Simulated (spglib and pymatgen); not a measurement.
## Ca₃Tl structure problem

Space group P6₃/mmc (No. 194); a = 7.3758 Å, b = 7.3758 Å, c = 5.5687 Å, α = 90.00°, β = 90.00°, γ = 120.00°

| atom | site | symmetry | x | y | z |
|---|---|---|---|---|---|
| Ca | 6h | mm2 | 0.1763 | 0.3526 | 0.2500 |
| Tl | 2d | -6m2 | 0.6667 | 0.3333 | 0.2500 |

Q: List the spots of the zero-order Laue zone for the beam along [110].

A: one of each Friedel pair, out to 0.56 1/Å (kinematic intensities, thin crystal, no double diffraction; above 0.5 % of the strongest):

```
hkl      g (1/Å)  d (Å)  I (%)
-------  -------  -----  -----
1 -1 0     0.157  6.388    2.8
1 -1 1     0.238  4.198    2.0
1 -1 -1    0.238  4.198    2.0
2 -2 0     0.313  3.194     31
002        0.359  2.784    100
2 -2 1     0.361  2.771     73
2 -2 -1    0.361  2.771     73
1 -1 2     0.392  2.552    1.9
1 -1 -2    0.392  2.552    1.9
3 -3 0     0.470  2.129    3.4
2 -2 2     0.476  2.099     15
2 -2 -2    0.476  2.099     15
3 -3 1     0.503  1.989    1.0
3 -3 -1    0.503  1.989    1.0
1 -1 3     0.561  1.782    1.7
1 -1 -3    0.561  1.782    1.7
```

Structure: Materials Project mp-984744, relaxed with DFT. Worked out with spglib and pymatgen to 0.01 Å.
